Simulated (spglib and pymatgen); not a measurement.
V2CoO6: one structure

Consider the following.

```
CELL_PARAMETERS angstrom
      4.70671    -1.77021     0.00000
      4.70671     1.77021     0.00000
     -2.44376     0.00000     6.27327
ATOMIC_POSITIONS crystal
  V  0.81987 0.79309 0.34422
  V  0.20691 0.18013 0.65578
  Co 0.00069 0.99931 0.00000
  O  0.70578 0.67982 0.56491
  O  0.32018 0.29422 0.43509
  O  0.04881 0.02241 0.72458
  O  0.97759 0.95119 0.27542
  O  0.36356 0.33040 0.88908
  O  0.66960 0.63644 0.11092
```

### Question
What is the symmetry of this crystal? Give space group, standard cell and sites.

### Answer
Monoclinic, point group 2, Pearson symbol mS18; the primitive cell holds 9 atoms. Sites, in one of the equivalent choices of origin:

Space group C2 (No. 5); a = 9.4134 Å, b = 3.5404 Å, c = 6.7325 Å, α = 90.00°, β = 111.28°, γ = 90.00°

| atom | site | symmetry | x | y | z |
|---|---|---|---|---|---|
| V | 4c | 1 | 0.3065 | 0.4866 | 0.3442 |
| Co | 2a | 2 | 0.0000 | 0.9993 | 0.0000 |
| O | 4c | 1 | 0.1928 | 0.4870 | 0.5649 |
| O | 4c | 1 | 0.4644 | 0.4868 | 0.2754 |
| O | 4c | 1 | 0.1530 | 0.4834 | 0.1109 |

Structure: Materials Project mp-1178823, relaxed with DFT. Analysis: spglib and pymatgen, 0.01 Å.
